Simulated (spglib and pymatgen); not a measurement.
Space group P3₁21 (No. 152); a = b = 5.0492 Å, c = 11.2724 Å, α = β = 90.00°, γ = 120.00°

| atom | site | symmetry | x | y | z |
|---|---|---|---|---|---|
| Fe | 3a | .2. | 0.5421 | 0.5421 | 0.0000 |
| P | 3b | .2. | 0.5431 | 0.5431 | 0.5000 |
| O | 6c | 1 | 0.2632 | 0.4113 | 0.1254 |
| O | 6c | 1 | 0.0993 | 0.6829 | 0.2705 |

Question: Which lines does a powder of this crystal give with Ag Kα radiation (λ = 0.560885 Å)?

Answer: Simulated powder pattern, Ag Kα, λ = 0.560885 Å (kinematic, ideal powder, no thermal factors, no anomalous dispersion; the 30 strongest lines at most, above 1 %, up to 2θ = 30°):

```
2θ (°)  I/Imax (%)                      hkl
------  ----------  -----------------------
7.35            20               (1 0 -1 0)
7.89           2.6    (1 0 -1 1)+(0 1 -1 1)
9.31           100    (0 1 -1 2)+(1 0 -1 2)
12.76          8.5               (1 1 -2 0)
13.07          1.8               (1 1 -2 1)
13.60           14    (1 0 -1 4)+(0 1 -1 4)
13.98          8.0               (1 1 -2 2)
14.74           13               (2 0 -2 0)
16.09          1.8    (1 0 -1 5)+(0 1 -1 5)
17.07          3.4    (0 2 -2 3)+(2 0 -2 3)
17.15           12               (1 1 -2 4)
17.17          2.3                   (0006)
18.69          6.3    (0 2 -2 4)+(2 0 -2 4)
18.70          2.3    (0 1 -1 6)+(1 0 -1 6)
19.20          2.2               (1 1 -2 5)
19.75          2.5    (1 2 -3 1)+(2 1 -3 1)
20.37           14    (2 1 -3 2)+(1 2 -3 2)
21.45          3.8               (1 1 -2 6)
22.69          9.9    (1 2 -3 4)+(2 1 -3 4)
22.70          8.7    (2 0 -2 6)+(0 2 -2 6)
22.93          8.6    (0 3 -3 2)+(3 0 -3 2)
24.14          5.2    (1 0 -1 8)+(0 1 -1 8)
25.02          4.7    (3 0 -3 4)+(0 3 -3 4)
25.67          1.6               (2 2 -4 0)
26.12          4.0    (2 1 -3 6)+(1 2 -3 6)
26.32          1.6               (2 2 -4 2)
26.35          2.8               (1 1 -2 8)
26.74          5.1               (3 1 -4 0)
29.16          4.1    (1 3 -4 4)+(3 1 -4 4)
29.77          2.0  (0 1 -1 10)+(1 0 -1 10)
```

Structure: Materials Project mp-19109, relaxed with DFT. By spglib and pymatgen, symprec 0.01 Å.
